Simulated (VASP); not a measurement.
**ScF3: NMR shieldings**

Wanted: the shieldings and field gradients at the nuclei of ScF3. The cell has space group Pm-3m. The start is a cell from a database of measured crystal structures.

Main program and level: VASP 6.6.1; LDA; plane waves and PAW (Sc_sv, F), in the first sound run; inputs show where later runs differ.

### 1. The starting structure

Symmetry: Pm-3m, No. 221, cubic system. Conventional cell: a = 4.012 Å, b = 4.012 Å, c = 4.012 Å, α = 90.00°, β = 90.00°, γ = 90.00°. Nearest to Sc lie 6 F at 2.01 Å. F has 2 Sc at 2.01 Å nearest. Farther neighbours and most contacts between anions are not listed.

As a file:

```cif
data_structure
_symmetry_space_group_name_H-M 'P 1'
_symmetry_Int_Tables_number 1
_cell_length_a 4.0125
_cell_length_b 4.0125
_cell_length_c 4.0125
_cell_angle_alpha 90.000
_cell_angle_beta 90.000
_cell_angle_gamma 90.000
_cell_volume 64.60
loop_
_atom_site_label
_atom_site_type_symbol
_atom_site_fract_x
_atom_site_fract_y
_atom_site_fract_z
_atom_site_occupancy
Sc1 Sc 0.00000 0.00000 0.00000 1
F2 F 0.00000 0.00000 0.50000 1
F3 F 0.00000 0.50000 0.00000 1
F4 F 0.50000 0.00000 0.00000 1
```

### 2. Ground state

The next steps need an insulator, so the gap is checked first.

File INCAR:

```
SYSTEM = ScF3
PREC = Accurate
ENCUT = 520
EDIFF = 1E-07
NELM = 100
ISMEAR = 0
SIGMA = 0.01
LREAL = .FALSE.
ALGO = Normal
GGA = CA
NBANDS = 22
LASPH = .TRUE.
LORBIT = 11
LWAVE = .FALSE.
LCHARG = .FALSE.
KPAR = 4
```

File POSCAR:

```
ScF3
1.0
    4.0124500000      0.0000000000      0.0000000000
    0.0000000000      4.0124500000      0.0000000000
    0.0000000000      0.0000000000      4.0124500000
Sc F
1 3
Direct
    0.0000000000      0.0000000000      0.0000000000
    0.0000000000      0.0000000000      0.5000000000
    0.0000000000      0.5000000000      0.0000000000
    0.5000000000      0.0000000000      0.0000000000
```

File KPOINTS:

```
Automatic mesh
0
Gamma
5 5 5
0 0 0
```

The projector-augmented-wave data sets are Sc_sv and F (PBE family, release 64).

The run is started by

```console
> mpirun -np 4 vasp_std
```

The log of the run:

```text
[banner, memory and clock lines left out]
running    4 mpi-ranks, on    1 nodes
 distrk:  each k-point on    1 cores,    4 groups
 distr:  one band on    1 cores,    1 groups

 POSCAR found type information on POSCAR ScF
 POSCAR found :  2 types and       4 ions
|                                                                             |
|               ----> ADVICE to this user running VASP <----                  |
|                                                                             |
|     You enforced a specific xc type in the INCAR file but a different       |
|     [... a line on the potential file left out ...]
|     I HOPE YOU KNOW WHAT YOU ARE DOING!                                     |
|                                                                             |

 LDA part: xc-table for (Slater(with rela. corr.)+CA(PZ))
 , standard interpolation
 POSCAR, INCAR and KPOINTS ok, starting setup
 FFT: planning ... GRIDC
 FFT: planning ... GRID_SOFT
 FFT: planning ... GRID
 WAVECAR not read
 entering main loop
       N       E                     dE             d eps       ncg     rms          rms(c)
DAV:   1     0.430408592422E+03    0.43041E+03   -0.15669E+04   440   0.149E+03
DAV:   2     0.124589741594E+02   -0.41795E+03   -0.40054E+03   556   0.465E+02
DAV:   3    -0.326841548385E+02   -0.45143E+02   -0.44559E+02   620   0.168E+02
DAV:   4    -0.338900966048E+02   -0.12059E+01   -0.12042E+01   578   0.285E+01
DAV:   5    -0.339206946816E+02   -0.30598E-01   -0.30593E-01   570   0.429E+00    0.163E+01
DAV:   6    -0.298648405318E+02    0.40559E+01   -0.13731E+01   690   0.498E+01    0.746E+00
DAV:   7    -0.297988938766E+02    0.65947E-01   -0.11952E+00   616   0.775E+00    0.430E+00
DAV:   8    -0.297493612764E+02    0.49533E-01   -0.38982E-01   656   0.608E+00    0.103E+00
DAV:   9    -0.297360338272E+02    0.13327E-01   -0.39050E-02   536   0.154E+00    0.308E-01
DAV:  10    -0.297356735918E+02    0.36024E-03   -0.49937E-03   566   0.106E+00    0.183E-01
DAV:  11    -0.297354033881E+02    0.27020E-03   -0.49372E-03   642   0.824E-01    0.103E-01
DAV:  12    -0.297353073923E+02    0.95996E-04   -0.82774E-04   598   0.462E-01    0.342E-02
DAV:  13    -0.297352954466E+02    0.11946E-04   -0.36208E-05   570   0.817E-02    0.196E-02
DAV:  14    -0.297352885630E+02    0.68835E-05   -0.33359E-05   630   0.694E-02    0.254E-03
DAV:  15    -0.297352885899E+02   -0.26898E-07   -0.10626E-06   580   0.114E-02    0.612E-04
DAV:  16    -0.297352885893E+02    0.63164E-09   -0.36833E-08   286   0.169E-03
   1 F= -.29735289E+02 E0= -.29735289E+02  d E =-.140817E-82
```

It took 4.4 s on 4 MPI ranks of Intel Xeon Platinum 8488C (Sapphire Rapids), shared host; peak memory 0.56 GiB.

Lines that name or quote the potential files are left out of all logs, and their timing lines are given in words.

From OUTCAR (step 2):

```text
ion  position               nearest neighbor table
   1  0.000  0.000  0.000-   2 2.01   3 2.01   4 2.01   2 2.01   3 2.01   4 2.01
   2  0.000  0.000  0.500-   1 2.01   1 2.01
   3  0.000  0.500  0.000-   1 2.01   1 2.01
   4  0.500  0.000  0.000-   1 2.01   1 2.01

  LATTYP: Found a simple cubic cell.
 ALAT       =     4.0124500000

 Subroutine GETGRP returns: Found 48 space group operations
 (whereof 48 operations were pure point group operations)

The static configuration has the point symmetry O_h .

 Found     10 irreducible k-points:

   k-points           NKPTS =     10   k-points in BZ     NKDIM =     10   number of bands    NBANDS=     22

   dimension x,y,z NGX =    30 NGY =   30 NGZ =   30
   dimension x,y,z NGXF=    60 NGYF=   60 NGZF=   60

   ENCUT  =  520.0 eV  38.22 Ry    6.18 a.u.   7.46  7.46  7.46*2*pi/ulx,y,z

   NELECT =      32.0000    total number of electrons

 k-points in reciprocal lattice and weights: Automatic mesh
   0.00000000  0.00000000  0.00000000       0.008
   0.20000000  0.00000000  0.00000000       0.048
   0.40000000  0.00000000  0.00000000       0.048
   0.20000000  0.20000000  0.00000000       0.096
   0.40000000  0.20000000  0.00000000       0.192
   0.40000000  0.40000000  0.00000000       0.096
   0.20000000  0.20000000  0.20000000       0.064
   0.40000000  0.20000000  0.20000000       0.192
   0.40000000  0.40000000  0.20000000       0.192
   0.40000000  0.40000000  0.40000000       0.064

 average (electrostatic) potential at core
       1 -50.7724       2 -79.4972       3 -79.4972       4 -79.4972

 E-fermi :  -3.8133

 k-point     1 :       0.0000    0.0000    0.0000
  band No.  band energies     occupation
    ...
     12      -4.4758      2.00000
     13      -4.4758      2.00000
     14      -4.4206      2.00000
     15      -4.4206      2.00000
     16      -4.4206      2.00000
     17       2.2882      0.00000
     18       2.2882      0.00000
     19       2.2882      0.00000
     20       3.7275      0.00000
     21       4.0543      0.00000
    ...

 k-point     2 :       0.2000    0.0000    0.0000
  band No.  band energies     occupation
    ...
     12      -4.6477      2.00000
     13      -4.6477      2.00000
     14      -4.5201      2.00000
     15      -4.4363      2.00000
     16      -4.4363      2.00000
     17       2.3024      0.00000
     18       2.6082      0.00000
     19       2.6082      0.00000
     20       4.0644      0.00000
     21       4.1904      0.00000
    ...

 k-point     3 :       0.4000    0.0000    0.0000
  band No.  band energies     occupation
    ...
     12      -4.9895      2.00000
     13      -4.9895      2.00000
     14      -4.5905      2.00000
     15      -4.4330      2.00000
     16      -4.4330      2.00000
     17       2.3255      0.00000
     18       3.1222      0.00000
     19       3.1222      0.00000
     20       4.0802      0.00000
     21       5.0773      0.00000
    ...

  Total       -0.9887507     -0.9887507     -0.9887507     -0.0000000      0.0000000     -0.0000000
  in kB      -24.5227110    -24.5227110    -24.5227110     -0.0000000      0.0000000     -0.0000000
  external PRESSURE =     -24.5227110 kB  Pullay stress =       0.0000000 kB

  energy-cutoff  :      520.00
  volume of cell :       64.60
      direct lattice vectors                 reciprocal lattice vectors
     4.012450000  0.000000000  0.000000000     0.249224289  0.000000000  0.000000000
     0.000000000  4.012450000  0.000000000     0.000000000  0.249224289  0.000000000
     0.000000000  0.000000000  4.012450000     0.000000000  0.000000000  0.249224289

 POSITION                                       TOTAL-FORCE (eV/Angst)
 -----------------------------------------------------------------------------------
      0.00000      0.00000      0.00000         0.000000      0.000000      0.000000
      0.00000      0.00000      2.00623         0.000000      0.000000      0.000000
      0.00000      2.00623      0.00000         0.000000      0.000000      0.000000
      2.00623      0.00000      0.00000         0.000000      0.000000      0.000000
 -----------------------------------------------------------------------------------
    total drift:                                0.000000      0.000000      0.000000

  FREE ENERGIE OF THE ION-ELECTRON SYSTEM (eV)
  ---------------------------------------------------
  free  energy   TOTEN  =       -29.7352885893 eV

  energy  without entropy=      -29.7352885893  energy(sigma->0) =      -29.73528859

 total charge
# of ion       s       p       d       tot
------------------------------------------
    1        2.201   6.276   0.990   9.467
    2        1.728   4.367   0.000   6.095
    3        1.728   4.367   0.000   6.095
    4        1.728   4.367   0.000   6.095
--------------------------------------------------
tot          7.386  19.377   0.990  27.753

[... 3 further parts left out ...]
```

The gap is read on the k-mesh alone, so it is an upper bound where the band edges lie off the mesh. The PAW data sets were made with PBE, though LDA sets exist; this is a small mismatch.

A gap read on the k-mesh alone can miss the band edges.

Numbers from this step:

```
free energy (TOTEN)            : -29.74 eV
Fermi energy                   : -3.813 eV
pressure                       : -2.452 GPa
gap on the k-mesh              : 6.237 eV
least direct gap on the k-mesh : 6.709 eV
```

The cell has a gap of 6.24 eV on this mesh and a pressure of -2.5 GPa, which holds the misfit of the given cell and coordinates with this functional, and any error of cutoff, mesh and data sets.

(Part 1 of 3 ends here.)

[Lines on the potential files, build, host, timing and source positions are cut from VASP's logs without a mark.]

[Logs are printed without paths, hosts, clocks, repeated set-up lines and the standing remarks that a program may print on its own settings, such as how far it seeks lower states.]

[Hosts, paths, dates, database ids (printed as entryN), source tags and the programs' standing remarks are cut or masked in the printed files.]
